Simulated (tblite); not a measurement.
pentachlorodisilane (HCl5Si2), singlet, at a GFN2-xTB geometry; GFN1-xTB (tblite).

tblite was given this input:
```
$ tblite run mol.xyz --method gfn1 --charge 0 --spin 0 --grad --json tblite.json --no-restart

# file mol.xyz
8

Cl     1.89046147    -1.95679434     0.61530951
Si     1.41286310    -0.23583106    -0.30689028
Cl     2.41863119     1.27150779     0.56293635
Si    -0.88879953     0.14194200    -0.21109408
Cl    -1.62786709     0.25563369     1.66827887
Cl    -1.34886418     1.87407233    -1.15443683
Cl    -1.87448790    -1.34741894    -1.16619750
H      1.87926045    -0.33456197    -1.68835575
```

The log (banner, timings and long lists left out):

```
xTB calculator
 | screened Coulomb repulsion
 | Coulomb electrostatics
 |  * isotropic Klopman-Ohno-Mataga-Nishimoto electrostatics
 |  * onsite third-order electrostatics
 | DFT-D3(BJ) dispersion correction

halogen bonding energy    0.0000000000000E+00 Eh
repulsion energy          8.8412862322854E-02 Eh
dispersion energy        -6.8096477032379E-03 Eh
number of electrons       4.4000000000000E+01 e
integral cutoff           2.8146159136829E+01 bohr

------------------------------------------------------------
  cycle        total energy    energy error   density error
------------------------------------------------------------
      1     -25.86608643060  -2.5947690E+01   4.4520036E-01
      2     -25.86905482290  -2.9683923E-03   2.6591767E-01
      3     -25.86846110965   5.9371325E-04   2.4079929E-02
      4     -25.86834195916   1.1915049E-04   1.7891545E-02
      5     -25.86953778708  -1.1958279E-03   5.5124224E-03
      6     -25.86954269279  -4.9057133E-06   3.4112823E-03
      7     -25.86957005631  -2.7363511E-05   1.0483055E-03
      8     -25.86957256422  -2.5079133E-06   1.0797888E-04
      9     -25.86957258859  -2.4369427E-08   2.4807900E-05
     10     -25.86957258964  -1.0567831E-09   4.0553323E-06
------------------------------------------------------------

electronic energy        -2.5951175804264E+01 Eh
total energy             -2.5869572589645E+01 Eh

Post processing:
 | Mayer-Wiberg bond orders

[Info] Tight-binding results written to 'tblite.txt'
[Info] JSON dump of results written to 'tblite.json'
```
